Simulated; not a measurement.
Input for the program: R-BLYP/def2-TZVPP on C3H6O (SMILES CCC=O), a point of a torsion scan.

Input for the program:
```yaml
crystal:
  periodic: [false, false, false]
  atoms:
    - {symbol: C, position_ang: [-1.16062316, -0.25265914, 0.06911242]}
    - {symbol: C, position_ang: [0.12056618, 0.55879854, -0.07462804]}
    - {symbol: C, position_ang: [1.35611963, -0.29126833, 0.01252958]}
    - {symbol: O, position_ang: [1.40365799, -1.47562262, -0.15788988]}
    - {symbol: H, position_ang: [-1.21685895, -0.69205150, 1.06183353]}
    - {symbol: H, position_ang: [-2.03294970, 0.37694082, -0.08533750]}
    - {symbol: H, position_ang: [-1.17346742, -1.05904408, -0.65953756]}
    - {symbol: H, position_ang: [0.15471733, 1.05087683, -1.05203601]}
    - {symbol: H, position_ang: [0.17628123, 1.34420032, 0.68236743]}
    - {symbol: H, position_ang: [2.27787984, 0.29207839, 0.21792339]}
basis:
  gaussian:
    orbitals: def2-TZVPP
hamiltonian:
  xc: {name: BLYP}
scf: {lower_state_search: off}
```

The head of its log:

```
WARN dft: RAYON_NUM_THREADS=2 ignored (pool sized by the plan → 2); use --threads N
Functional definition: BLYP
these checks for a lower state are left out or cut short: stability, starts, cluster_reference, orbital_swaps, neighbouring_geometries, increment
integrals: 0.09 GiB planned
1045 factors; their error is unknown
mean field: 0.85 GiB planned
mean field evaluation 1: about -5242.3359 eV, gradient 7.9e1 eV
mean field evaluation 2: about -5210.7759 eV, gradient 1.4e2 eV
```

Task: Give the final energy of this run.

Result: -193.1479 hartree.
